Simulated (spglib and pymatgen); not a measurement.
This cell was written in a non-standard basis with a shifted origin.

```xyz
14
Lattice="-2.4617 1.1807 5.7350 4.1375 4.0708 -2.5795 -2.7588 1.8167 -1.5582" Properties=species:S:1:pos:R:3 pbc="T T T"
H      0.3411     3.5826    -0.8823
H     -1.3680     1.9014     0.1836
H     -0.0966     1.8789     2.1867
H      0.9199     1.3907    -0.1822
H     -0.6755     4.0707     1.4867
H      1.6125     3.5601     1.1208
O     -0.2932     2.3046     3.0311
O      2.2318     3.9722     0.5048
O     -0.2527     4.9086     1.7150
O     -1.9873     1.4893     0.7997
O      0.5376     3.1568    -1.7266
O     -1.9645     1.7336     5.3244
Sm    -2.7672     2.2215     3.0342
Sm     3.0117     3.2399    -1.7297
```

### Question
Reduce this cell to its standard setting and name the space group.

### Answer
Hexagonal, point group 6/m, Pearson symbol hP14; the primitive cell holds 14 atoms. Sites, in one of the equivalent choices of origin:

Space group P6₃/m (No. 176); a = b = 6.3517 Å, c = 3.6523 Å, α = β = 90.00°, γ = 120.00°

```json
[
 {"atom": "Sm", "site": "2c", "symmetry": "-6..", "x": "0.3333", "y": "0.6667", "z": "0.2500"},
 {"atom": "H", "site": "6h", "symmetry": "m..", "x": "0.2754", "y": "0.1377", "z": "0.2500"},
 {"atom": "O", "site": "6h", "symmetry": "m..", "x": "0.3925", "y": "0.3096", "z": "0.2500"}
]
```

Structure: Materials Project mp-625402, relaxed with DFT. (spglib and pymatgen; tolerance 0.01 Å.)
